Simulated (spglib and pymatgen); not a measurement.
# CaGdAlO$_{4}$ in I4mm

Space group I4mm (No. 107); a = b = 3.695 Å, c = 11.967 Å, α = β = γ = 90.00°

```csv
atom,site,symmetry,x,y,z
Ca,2a,4mm,0.0000,0.0000,0.6429
Gd,2a,4mm,0.0000,0.0000,0.3578
Al,2a,4mm,0.0000,0.0000,0.0056
O,2a,4mm,0.0000,0.0000,0.8328
O,2a,4mm,0.0000,0.0000,0.1688
O,4b,2mm.,0.0000,0.5000,0.4960
```

Expand the sites to the full conventional cell.

14 atoms, in fractional coordinates:

```tsv
atom	x	y	z
Ca	0.0000	0.0000	0.6429
Ca	0.5000	0.5000	0.1429
Gd	0.0000	0.0000	0.3578
Gd	0.5000	0.5000	0.8578
Al	0.0000	0.0000	0.0056
Al	0.5000	0.5000	0.5056
O	0.0000	0.0000	0.8328
O	0.5000	0.5000	0.3328
O	0.0000	0.0000	0.1688
O	0.5000	0.5000	0.6688
O	0.0000	0.5000	0.4960
O	0.0000	0.5000	0.9960
O	0.5000	0.0000	0.4960
O	0.5000	0.0000	0.9960
```

Structure: Materials Project mp-1227092, relaxed with DFT. By spglib and pymatgen, symprec 0.01 Å.
